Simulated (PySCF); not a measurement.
Gas-phase reaction: 2 BaOH ⇌ Ba + Ba(OH)2

Computed with PySCF and rigid-rotor harmonic-oscillator thermochemistry at 1 bar. Table values come from the NASA 1993 polynomials. † marks an energy on the PBE0/def2-TZVP geometry and frequencies; other levels use their own. MP2 and CCSD(T) freeze the core. Open shells (unrestricted): BaOH (multiplicity 2); the rest are closed-shell singlets. Ba: scalar-relativistic def2 core potential, no spin-orbit coupling. MP2 isn't extrapolated to the basis-set limit; its ΔH°(298 K) is -7.7 kJ in def2-SVP and 3.5 kJ in def2-TZVPP. CCSD(T) isn't extrapolated to the basis-set limit; its ΔH°(298 K) is -16.2 kJ in def2-SVP and -3.2 kJ in def2-TZVPP. The harmonic model lacks anharmonicity and excited electronic states, which grow with temperature; levels with a mode under 35 cm⁻¹ are left out. Soft modes under 120 cm⁻¹ make the harmonic entropy rough for Ba(OH)2. The table's entry may be an old estimate for BaOH, Ba(OH)2 (not checked at source).

ΔH° and ΔS° at 298 K: table 5 kJ, -21 J/K; CCSD(T)/def2-TZVPP† -3 kJ, -28 J/K; MP2/def2-TZVPP† 3 kJ, -28 J/K; PBE/def2-SVP 11 kJ, -28 J/K; LDA/def2-TZVP† 17 kJ, -28 J/K.

Task: With the heat capacities included, give log10 K at 500, 600, 800, 1200, 2500 K for each.

Result: 
| T (K) | table | CCSD(T)/def2-TZVPP† | MP2/def2-TZVPP† | PBE/def2-SVP | LDA/def2-TZVP† |
|---|---|---|---|---|---|
| 500 | -1.6 | -1.1 | -1.8 | -2.6 | -3.2 |
| 600 | -1.5 | -1.1 | -1.7 | -2.4 | -2.9 |
| 800 | -1.3 | -1.2 | -1.6 | -2.1 | -2.5 |
| 1200 | -1.1 | -1.2 | -1.5 | -1.8 | -2.1 |
| 2500 | -0.9 | -1.1 | -1.2 | -1.5 | -1.5 |
Ten kJ in ΔG° is worth 1.04 decades in K at 500 K and 0.21 at 2500 K. Holding ΔH° and ΔS° at their 298 K values would give -1.2 (table), -1.4 (CCSD(T)/def2-TZVPP†), -1.5 (MP2/def2-TZVPP†) at 2500 K.
